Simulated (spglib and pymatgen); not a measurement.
Ca2FeIrO6: a form to analyse

An unreduced description of a crystal follows.

```yaml
crystal:
  lattice:
    - [10.79058, -1.03116, 1.82008]
    - [8.06797, -4.77549, -1.30651]
    - [9.71285, 5.44060, -4.99188]
  atoms:
    - { symbol: Ca, position: [0.25506, 0.86628, 0.06745] }
    - { symbol: Ca, position: [0.86646, 0.75488, 0.06745] }
    - { symbol: Ca, position: [0.75756, 0.36408, 0.56695] }
    - { symbol: Ca, position: [0.62876, 0.99468, 0.80315] }
    - { symbol: Ca, position: [0.02136, 0.10208, 0.80315] }
    - { symbol: Ca, position: [0.51986, 0.60388, 0.30265] }
    - { symbol: Ca, position: [0.13126, 0.49248, 0.30265] }
    - { symbol: Ca, position: [0.36496, 0.25668, 0.56695] }
    - { symbol: Fe, position: [0.19316, 0.67938, 0.68505] }
    - { symbol: Fe, position: [0.69316, 0.67938, 0.68505] }
    - { symbol: Fe, position: [0.69316, 0.17938, 0.18505] }
    - { symbol: Fe, position: [0.19316, 0.17938, 0.18505] }
    - { symbol: Ir, position: [0.94336, 0.92858, 0.43485] }
    - { symbol: Ir, position: [0.44296, 0.43018, 0.93525] }
    - { symbol: Ir, position: [0.44336, 0.92858, 0.43485] }
    - { symbol: Ir, position: [0.94296, 0.43018, 0.93525] }
    - { symbol: O, position: [0.52536, 0.79798, 0.05785] }
    - { symbol: O, position: [0.77096, 0.15078, 0.31225] }
    - { symbol: O, position: [0.83896, 0.78568, 0.51425] }
    - { symbol: O, position: [0.86096, 0.56078, 0.31225] }
    - { symbol: O, position: [0.31576, 0.60448, 0.26245] }
    - { symbol: O, position: [0.54736, 0.57308, 0.85585] }
    - { symbol: O, position: [0.61536, 0.20798, 0.05785] }
    - { symbol: O, position: [0.41576, 0.00448, 0.26245] }
    - { symbol: O, position: [0.11066, 0.71428, 0.55825] }
    - { symbol: O, position: [0.33786, 0.28658, 0.01255] }
    - { symbol: O, position: [0.57076, 0.25678, 0.60465] }
    - { symbol: O, position: [0.49286, 0.12778, 0.35755] }
    - { symbol: O, position: [0.90996, 0.50758, 0.76545] }
    - { symbol: O, position: [0.35706, 0.06308, 0.81185] }
    - { symbol: O, position: [0.02926, 0.29568, 0.55825] }
    - { symbol: O, position: [0.81556, 0.10198, 0.76545] }
    - { symbol: O, position: [0.89346, 0.23098, 0.01255] }
    - { symbol: O, position: [0.97056, 0.35428, 0.10765] }
    - { symbol: O, position: [0.27566, 0.64448, 0.81185] }
    - { symbol: O, position: [0.47636, 0.85118, 0.60465] }
    - { symbol: O, position: [0.99736, 0.62308, 0.85585] }
    - { symbol: O, position: [0.07056, 0.75428, 0.10765] }
    - { symbol: O, position: [0.04846, 0.07218, 0.35755] }
    - { symbol: O, position: [0.38896, 0.73568, 0.51425] }
```

Reduce this cell to its standard setting and name the space group.

Monoclinic, point group 2/m, Pearson symbol mP40; the primitive cell holds 40 atoms. Sites, in one of the equivalent choices of origin:

Space group P2₁/c (No. 14); a = 9.458 Å, b = 5.586 Å, c = 9.466 Å, α = γ = 90.00°, β = 110.06°

| atom | site | symmetry | x | y | z |
|---|---|---|---|---|---|
| Ca | 4e | 1 | 0.1181 | 0.5537 | 0.3690 |
| Ca | 4e | 1 | 0.3824 | 0.4443 | 0.1312 |
| Fe | 2b | -1 | 0.5000 | 0.5000 | 0.5000 |
| Fe | 2c | -1 | 0.0000 | 0.0000 | 0.5000 |
| Ir | 4e | 1 | 0.2502 | 0.0000 | 0.2508 |
| O | 4e | 1 | 0.3275 | 0.0278 | 0.0794 |
| O | 4e | 1 | 0.8292 | 0.4750 | 0.0813 |
| O | 4e | 1 | 0.0804 | 0.7972 | 0.1254 |
| O | 4e | 1 | 0.4226 | 0.2000 | 0.3749 |
| O | 4e | 1 | 0.1268 | 0.2907 | 0.1744 |
| O | 4e | 1 | 0.6272 | 0.2050 | 0.1764 |

Coordinates from mp-1306506 of the Materials Project (computed, not measured). Worked out with spglib and pymatgen to 0.01 Å.
